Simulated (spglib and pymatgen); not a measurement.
Consider the following.

```xyz
14
Lattice="6.0252 0.0000 0.0000 -3.0126 5.2180 0.0000 0.0000 0.0000 7.8524" Properties=species:S:1:pos:R:3 pbc="T T T"
K      0.0000     3.4787     5.5121
K      3.0126     1.7393     2.3403
Rb     0.0000     0.0000     0.0000
Dy     0.0000     0.0000     3.9262
V      0.0000     3.4787     1.9846
V      3.0126     1.7393     5.8678
O      0.0000     3.4787     0.3033
O      3.0126     1.7393     7.5491
O     -1.4381     4.3090     2.5852
O      4.4508     0.9090     5.2672
O      0.0000     1.8181     2.5852
O      3.0126     3.4000     5.2672
O      1.4381     4.3090     2.5852
O      1.5745     0.9090     5.2672
```

Problem. Find the space group, the conventional cell and the occupied Wyckoff positions.

Solution. Trigonal, point group -3m, Pearson symbol hP14; the primitive cell holds 14 atoms. Sites, in one of the equivalent choices of origin:

Space group P-3m1 (No. 164); a = 6.0252 Å, b = 6.0252 Å, c = 7.8524 Å, α = 90.00°, β = 90.00°, γ = 120.00°

| atom | site | symmetry | x | y | z |
|---|---|---|---|---|---|
| K | 2d | 3m. | 0.6667 | 0.3333 | 0.2980 |
| Rb | 1a | -3m. | 0.0000 | 0.0000 | 0.0000 |
| Dy | 1b | -3m. | 0.0000 | 0.0000 | 0.5000 |
| V | 2d | 3m. | 0.3333 | 0.6667 | 0.2527 |
| O | 2d | 3m. | 0.3333 | 0.6667 | 0.0386 |
| O | 6i | .m. | 0.1742 | 0.3484 | 0.3292 |

Coordinates from mp-1211702 of the Materials Project (computed, not measured). (spglib and pymatgen; tolerance 0.01 Å.)
